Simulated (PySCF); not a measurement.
Gas-phase reaction: 2 SnH3F + 3 F2 → 2 SnF4 + 3 H2

Energies from PySCF, thermal terms from the rigid-rotor harmonic-oscillator model, ideal gas at 1 bar. † marks an energy on the PBE0/def2-TZVP geometry and frequencies. CCSD(T) freezes the core. All species are closed-shell singlets. Sn: scalar-relativistic def2 core potential, no spin-orbit coupling. SnH3F: computed as isolated molecules; such fragments, hydroxides, amides, oligomers or adducts are transient or little studied in the gas. CCSD(T) isn't extrapolated to the basis-set limit; its ΔH°(298 K) is -1703.7 kJ in def2-SVP and -1784.8 kJ in def2-TZVPP. The harmonic model lacks anharmonicity and excited electronic states, which grow with temperature; levels with a mode under 35 cm⁻¹ are left out.

```csv
level,"ΔE electronic, kJ","ΔH°(298 K), kJ","ΔS°(298 K), J/K","ΔG°(800 K), kJ"
CCSD(T)/def2-SVP†,-1704,-1704,-95,-1640
CCSD(T)/def2-TZVPP†,-1785,-1785,-95,-1721
PBE/def2-TZVP†,-1715,-1715,-95,-1651
PBE0/def2-QZVP†,-1787,-1787,-95,-1723
r2SCAN/def2-TZVP†,-1809,-1809,-95,-1745
LDA/def2-TZVP†,-1718,-1718,-95,-1654
ωB97M-V/def2-TZVP†,-1791,-1791,-95,-1727
```
ΔH° is lowest at r2SCAN/def2-TZVP† and highest at CCSD(T)/def2-SVP†. No reference value is set beside these.
